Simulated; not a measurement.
Reaction (SMILES): CB(OC)C [methoxy(dimethyl)borane] -> CB(C)[O] + [CH3] (CH3) (the C-O bond breaks)

Quantity: bond dissociation energy (enthalpy at 298 K), in kcal/mol. Set-up: dispersion terms only where a functional's name holds one; UHF or UKS for open shells; frozen cores in correlated levels; non-relativistic; 6-311+G** with 5d; six Cartesian d functions in 6-31G* and its kin unless marked 5d; no spin-orbit coupling; LANL2DZ all-electron up to Ne. CBS marks a two-point X^-3 extrapolation of the correlation energy; Hartree-Fock from the larger set. Ab initio and DFT rows: single points at B3LYP-D3(BJ) geometries, with unscaled harmonic terms from B3LYP/6-31G* at its own minima.

Coupled cluster is a level with limits of its own, used here on species with T1 under 0.025 (0.045 for open shells) and stable references: CCSD(T)/CBS(cc-pVTZ,cc-pVQZ).

Value to compare with, CCSD(T)/CBS(cc-pVTZ,cc-pVQZ): 80.2 kcal/mol.

```
level           program  bond dissociation energy (enthalpy at 298 K) (kcal/mol)  difference
--------------  -------  -------------------------------------------------------  ----------
PBE/STO-3G      unnamed                                                     89.1         8.9
PBE/3-21G       unnamed                                                     74.2        -6.0
PBE/LANL2DZ     unnamed                                                     67.4       -12.8
PBE/6-31G*      unnamed                                                     74.4        -5.8
PBE/def2-SVP    unnamed                                                     74.9        -5.3
PBE/6-311+G**   unnamed                                                     70.6        -9.6
PBE/def2-TZVPD  unnamed                                                     71.8        -8.4
```

Among the 6 habitual levels, PBE/LANL2DZ lies farthest from CCSD(T)/CBS(cc-pVTZ,cc-pVQZ) (-12.8 kcal/mol); 1 of 6 lie above it, and their mean absolute difference is 8.1 kcal/mol, the median 7.5. One case shows no general order.

The sets are all those run for this method; left out are runs that failed, that the program found above a lower state of the same kind, or whose <S^2> lies over 0.5 above the pure value.
